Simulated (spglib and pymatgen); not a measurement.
# Na$_{5}$MoNO$_{4}$: a form to analyse

This cell was written in a non-standard basis with a shifted origin.

```xyz
22
Lattice="4.9781 2.9229 0.0000 4.9781 -2.9229 10.8406 4.9781 2.9229 -10.8406" Properties=species:S:1:pos:R:3 pbc="T T T"
Mo    11.4214     3.9362    -4.3731
Mo     6.4434     3.4404    -9.7934
N      6.4434     1.6811     1.0472
N      6.4434     2.7726    -4.3731
Na    11.4214     2.2269    -1.6629
Na     8.3175     0.1386     1.0472
Na     4.5426     2.2269    -7.0832
Na     3.3394     1.3923    -4.3731
Na     8.3441     2.2269    -1.6629
Na     6.4434    -0.6960     3.7573
Na     4.5692     0.1386     1.0472
Na     4.5692    -1.5306     6.4675
Na     3.3660    -0.6960     3.7573
Na     4.5426     2.2269    -1.6629
O     12.7921     3.3780    -3.0411
O      7.8140     3.9986    -8.4614
O     10.0508     1.0757     2.3792
O     10.0508     1.0757    -0.2848
O     10.0508     3.3780    -5.7051
O     10.0508     3.3780    -3.0411
O      7.8140     0.4551     5.1355
O      2.8360     1.0757    -0.2848
```

Task: What is the symmetry of this crystal? Give space group, standard cell and sites.

Result: Orthorhombic, point group mmm, Pearson symbol oS44; the primitive cell holds 22 atoms. Sites, in one of the equivalent choices of origin:

Space group Cmcm (No. 63); a = 9.956 Å, b = 5.846 Å, c = 10.841 Å, α = β = γ = 90.00°

| atom | site | symmetry | x | y | z |
|---|---|---|---|---|---|
| Na | 8e | 2.. | 0.1909 | 0.0000 | 0.0000 |
| Na | 8g | ..m | 0.3118 | 0.1428 | 0.2500 |
| Na | 4b | 2/m.. | 0.0000 | 0.5000 | 0.0000 |
| Mo | 4c | m2m | 0.0000 | 0.2076 | 0.2500 |
| N | 4c | m2m | 0.0000 | 0.0934 | 0.7500 |
| O | 16h | 1 | 0.1377 | 0.3031 | 0.1271 |

Coordinates from mp-554966 of the Materials Project (computed, not measured). Worked out with spglib and pymatgen to 0.01 Å.
